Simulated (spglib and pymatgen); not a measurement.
Simulated powder pattern, Co Kα, λ = 1.79026 Å (kinematic, ideal powder, no thermal factors, no anomalous dispersion; the 14 strongest lines at most, above 1 %, up to 2θ = 90°):

| 2θ (°) | I/Imax (%) |
|---|---|
| 20.20 | 74 |
| 28.72 | 100 |
| 35.36 | 47 |
| 41.06 | 24 |
| 46.17 | 80 |
| 50.88 | 71 |
| 59.47 | 11 |
| 62.49 | 6.9 |
| 63.48 | 16 |
| 67.36 | 28 |
| 71.13 | 14 |
| 74.81 | 9.0 |
| 78.44 | 19 |
| 82.01 | 31 |

**Question.** Which structure gives this pattern?
A. BeF2, I-43m (No. 217), a = b = c = 8.2862 Å, α = β = γ = 90.00°
B. YSi2, P6/mmm (No. 191), a = b = 4.0755 Å, c = 3.9901 Å, α = β = 90.00°, γ = 120.00°
C. YBe13, Fm-3c (No. 226), a = b = c = 10.2091 Å, α = β = γ = 90.00°
D. Y2Ni7, R-3m, hexagonal axes (No. 166), a = b = 4.9379 Å, c = 36.1068 Å, α = β = 90.00°, γ = 120.00°

**Answer.** C, YBe13, Fm-3c (No. 226), a = b = c = 10.2091 Å, α = β = γ = 90.00°

Other candidates: BeF2, DFT-relaxed, Materials Project mp-561543; Y2Ni7, DFT-relaxed, Materials Project mp-574339; YSi2, DFT-relaxed, Materials Project mp-2568.

Coordinates from mp-1193534 of the Materials Project (computed, not measured). (spglib and pymatgen; tolerance 0.01 Å.)
